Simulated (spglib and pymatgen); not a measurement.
## SrHfO3 in Cmcm

Space group Cmcm (No. 63); a = 8.1114 Å, b = 8.2005 Å, c = 8.1593 Å, α = β = γ = 90.00°

```
atom  site  symmetry       x       y       z
----  ----  --------  ------  ------  ------
Sr      4c       m2m  0.0000  0.0095  0.7500
Sr      4c       m2m  0.0000  0.4934  0.2500
Hf      8d        -1  0.2500  0.2500  0.0000
O       8g       ..m  0.2929  0.2534  0.2500
O       8f       m..  0.0000  0.2190  0.0419
O       8e       2..  0.2830  0.0000  0.0000
```

**Question.** Generate every atomic position in the conventional cell.

**Answer.** 40 atoms, in fractional coordinates:

```json
[
 {"atom": "Sr", "x": "0.0000", "y": "0.0095", "z": "0.7500"},
 {"atom": "Sr", "x": "0.0000", "y": "0.9905", "z": "0.2500"},
 {"atom": "Sr", "x": "0.5000", "y": "0.4905", "z": "0.2500"},
 {"atom": "Sr", "x": "0.5000", "y": "0.5095", "z": "0.7500"},
 {"atom": "Sr", "x": "0.0000", "y": "0.4934", "z": "0.2500"},
 {"atom": "Sr", "x": "0.0000", "y": "0.5066", "z": "0.7500"},
 {"atom": "Sr", "x": "0.5000", "y": "0.0066", "z": "0.7500"},
 {"atom": "Sr", "x": "0.5000", "y": "0.9934", "z": "0.2500"},
 {"atom": "Hf", "x": "0.2500", "y": "0.2500", "z": "0.0000"},
 {"atom": "Hf", "x": "0.2500", "y": "0.2500", "z": "0.5000"},
 {"atom": "Hf", "x": "0.2500", "y": "0.7500", "z": "0.0000"},
 {"atom": "Hf", "x": "0.2500", "y": "0.7500", "z": "0.5000"},
 {"atom": "Hf", "x": "0.7500", "y": "0.2500", "z": "0.0000"},
 {"atom": "Hf", "x": "0.7500", "y": "0.2500", "z": "0.5000"},
 {"atom": "Hf", "x": "0.7500", "y": "0.7500", "z": "0.0000"},
 {"atom": "Hf", "x": "0.7500", "y": "0.7500", "z": "0.5000"},
 {"atom": "O", "x": "0.2071", "y": "0.2466", "z": "0.7500"},
 {"atom": "O", "x": "0.2071", "y": "0.7534", "z": "0.2500"},
 {"atom": "O", "x": "0.2929", "y": "0.2534", "z": "0.2500"},
 {"atom": "O", "x": "0.2929", "y": "0.7466", "z": "0.7500"},
 {"atom": "O", "x": "0.7071", "y": "0.2534", "z": "0.2500"},
 {"atom": "O", "x": "0.7071", "y": "0.7466", "z": "0.7500"},
 {"atom": "O", "x": "0.7929", "y": "0.2466", "z": "0.7500"},
 {"atom": "O", "x": "0.7929", "y": "0.7534", "z": "0.2500"},
 {"atom": "O", "x": "0.0000", "y": "0.2190", "z": "0.0419"},
 {"atom": "O", "x": "0.0000", "y": "0.2190", "z": "0.4581"},
 {"atom": "O", "x": "0.0000", "y": "0.7810", "z": "0.5419"},
 {"atom": "O", "x": "0.0000", "y": "0.7810", "z": "0.9581"},
 {"atom": "O", "x": "0.5000", "y": "0.2810", "z": "0.5419"},
 {"atom": "O", "x": "0.5000", "y": "0.2810", "z": "0.9581"},
 {"atom": "O", "x": "0.5000", "y": "0.7190", "z": "0.0419"},
 {"atom": "O", "x": "0.5000", "y": "0.7190", "z": "0.4581"},
 {"atom": "O", "x": "0.2170", "y": "0.5000", "z": "0.0000"},
 {"atom": "O", "x": "0.2170", "y": "0.5000", "z": "0.5000"},
 {"atom": "O", "x": "0.2830", "y": "0.0000", "z": "0.0000"},
 {"atom": "O", "x": "0.2830", "y": "0.0000", "z": "0.5000"},
 {"atom": "O", "x": "0.7170", "y": "0.0000", "z": "0.0000"},
 {"atom": "O", "x": "0.7170", "y": "0.0000", "z": "0.5000"},
 {"atom": "O", "x": "0.7830", "y": "0.5000", "z": "0.0000"},
 {"atom": "O", "x": "0.7830", "y": "0.5000", "z": "0.5000"}
]
```

The structure is the DFT-relaxed one (GGA, GGA+U or r2SCAN) of Materials Project entry mp-4673. (spglib and pymatgen; tolerance 0.01 Å.)
